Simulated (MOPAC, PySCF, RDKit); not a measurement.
Internal rotation in SMILES c1ccc2c(-c3cc4sccc4s3)cccc2c1, singlet. Scanned: dihedral C4–C5–C6–S13; all other coordinates were relaxed at GFN2-xTB. Points at φ and −φ are mirror images. Heavy atoms are numbered in the order of the SMILES c1ccc2c(-c3cc4sccc4s3)cccc2c1, hydrogens after them in the order of the atoms that carry them; the mirror image has the same energies with the sign of each dihedral reversed.

Computed with: PM7, restricted, heats of formation // GFN2-xTB (MOPAC); MMFF94 // GFN2-xTB (RDKit); RHF/LANL2DZ = PySCF 2.14.0 with restricted Hartree-Fock/LANL2DZ, with its core potentials past Ne // GFN2-xTB.

Energies in kJ/mol, each method relative to its own lowest point.

```json
[
 {"φ / °": "-160", "PM7": "17.8", "MMFF94": "33.2", "RHF/LANL2DZ": "14.9"},
 {"φ / °": "-140", "PM7": "6.8", "MMFF94": "13.1", "RHF/LANL2DZ": "4.7"},
 {"φ / °": "-120", "PM7": "1.4", "MMFF94": "3.2", "RHF/LANL2DZ": "1.8"},
 {"φ / °": "-100", "PM7": "0.0", "MMFF94": "0.0", "RHF/LANL2DZ": "0.5"},
 {"φ / °": "-80", "PM7": "1.7", "MMFF94": "1.4", "RHF/LANL2DZ": "0.0"},
 {"φ / °": "-60", "PM7": "6.5", "MMFF94": "9.3", "RHF/LANL2DZ": "3.2"},
 {"φ / °": "-40", "PM7": "14.4", "MMFF94": "26.2", "RHF/LANL2DZ": "11.9"},
 {"φ / °": "-20", "PM7": "26.0", "MMFF94": "50.8", "RHF/LANL2DZ": "26.3"},
 {"φ / °": "0", "PM7": "38.1", "MMFF94": "75.8", "RHF/LANL2DZ": "38.2"},
 {"φ / °": "20", "PM7": "26.0", "MMFF94": "50.8", "RHF/LANL2DZ": "26.3"},
 {"φ / °": "40", "PM7": "14.4", "MMFF94": "26.2", "RHF/LANL2DZ": "11.9"},
 {"φ / °": "60", "PM7": "6.5", "MMFF94": "9.3", "RHF/LANL2DZ": "3.2"},
 {"φ / °": "80", "PM7": "1.7", "MMFF94": "1.4", "RHF/LANL2DZ": "0.0"},
 {"φ / °": "100", "PM7": "0.0", "MMFF94": "0.0", "RHF/LANL2DZ": "0.5"},
 {"φ / °": "120", "PM7": "1.4", "MMFF94": "3.2", "RHF/LANL2DZ": "1.8"},
 {"φ / °": "140", "PM7": "6.8", "MMFF94": "13.1", "RHF/LANL2DZ": "4.7"},
 {"φ / °": "160", "PM7": "17.8", "MMFF94": "33.2", "RHF/LANL2DZ": "14.9"},
 {"φ / °": "180", "PM7": "32.7", "MMFF94": "60.1", "RHF/LANL2DZ": "32.4"}
]
```
